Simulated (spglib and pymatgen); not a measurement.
The cell below is in an arbitrary setting: basis, origin, orientation and order of atoms are not standard.

```yaml
crystal:
  lattice:
    - [-2.47446, -9.93339, 7.85597]
    - [0.61198, -12.40171, 17.03775]
    - [-1.41074, 21.63893, -15.47431]
  atoms:
    - { symbol: Al, position: [0.98965, 0.88920, 0.28403] }
    - { symbol: Al, position: [0.15285, 0.35600, 0.01743] }
    - { symbol: Al, position: [0.98965, 0.51920, 0.34903] }
    - { symbol: Al, position: [0.15285, 0.72600, 0.45243] }
    - { symbol: O, position: [0.48345, 0.82960, 0.00363] }
    - { symbol: O, position: [0.96165, 0.37820, 0.28603] }
    - { symbol: O, position: [0.35305, 0.68600, 0.27083] }
    - { symbol: O, position: [0.14305, 0.89600, 0.62583] }
    - { symbol: O, position: [0.61125, 0.51040, 0.51083] }
    - { symbol: O, position: [0.35305, 0.34920, 0.35243] }
    - { symbol: O, position: [0.89005, 0.82960, 0.97723] }
    - { symbol: O, position: [0.48345, 0.58880, 0.13323] }
    - { symbol: O, position: [0.65665, 0.41560, 0.79663] }
    - { symbol: O, position: [0.21085, 0.86700, 0.53043] }
    - { symbol: O, position: [0.65665, 0.65640, 0.16703] }
    - { symbol: O, position: [0.19605, 0.92560, 0.46843] }
    - { symbol: O, position: [0.21085, 0.12900, 0.91143] }
    - { symbol: O, position: [0.14445, 0.57520, 0.60003] }
    - { symbol: O, position: [0.14445, 0.41560, 0.77023] }
    - { symbol: O, position: [0.19605, 0.73480, 0.62303] }
    - { symbol: O, position: [0.89005, 0.67000, 0.64743] }
    - { symbol: O, position: [0.61125, 0.31960, 0.16543] }
    - { symbol: O, position: [0.96165, 0.11620, 0.40503] }
    - { symbol: O, position: [0.14305, 0.55920, 0.20743] }
    - { symbol: Rb, position: [0.14385, 0.15360, 0.40653] }
    - { symbol: Rb, position: [0.14385, 0.90760, 0.03353] }
    - { symbol: Rb, position: [0.95985, 0.33760, 0.74853] }
    - { symbol: Rb, position: [0.95985, 0.09160, 0.87553] }
    - { symbol: Si, position: [0.35265, 0.75540, 0.45873] }
    - { symbol: Si, position: [0.35265, 0.89340, 0.77773] }
    - { symbol: Si, position: [0.75625, 0.48980, 0.32593] }
    - { symbol: Si, position: [0.30545, 0.62260, 0.76783] }
    - { symbol: Si, position: [0.75625, 0.35180, 0.50693] }
    - { symbol: Si, position: [0.30545, 0.62260, 0.01783] }
```

Q: Reduce this cell to its standard setting and name the space group.

A: Orthorhombic, point group mm2, Pearson symbol oF136; the primitive cell holds 34 atoms. Sites, in one of the equivalent choices of origin:

Space group Fdd2 (No. 43); a = 17.607 Å, b = 18.869 Å, c = 6.606 Å, α = β = γ = 90.00°

```json
[
 {"atom": "Rb", "site": "16b", "symmetry": "1", "x": "0.2040", "y": "0.0615", "z": "0.1234"},
 {"atom": "Al", "site": "16b", "symmetry": "1", "x": "0.2092", "y": "0.1575", "z": "0.6331"},
 {"atom": "Si", "site": "16b", "symmetry": "1", "x": "0.1009", "y": "0.0345", "z": "0.6247"},
 {"atom": "Si", "site": "8a", "symmetry": "..2", "x": "0.0000", "y": "0.0000", "z": "0.0002"},
 {"atom": "O", "site": "16b", "symmetry": "1", "x": "0.1864", "y": "0.2899", "z": "0.1061"},
 {"atom": "O", "site": "16b", "symmetry": "1", "x": "0.0525", "y": "0.0842", "z": "0.4715"},
 {"atom": "O", "site": "16b", "symmetry": "1", "x": "0.3962", "y": "0.0477", "z": "0.0493"},
 {"atom": "O", "site": "16b", "symmetry": "1", "x": "0.1877", "y": "0.0655", "z": "0.6406"},
 {"atom": "O", "site": "16b", "symmetry": "1", "x": "0.2067", "y": "0.1898", "z": "0.3825"}
]
```

The structure is the DFT-relaxed one (GGA, GGA+U or r2SCAN) of Materials Project entry mp-975622. By spglib and pymatgen, symprec 0.01 Å.
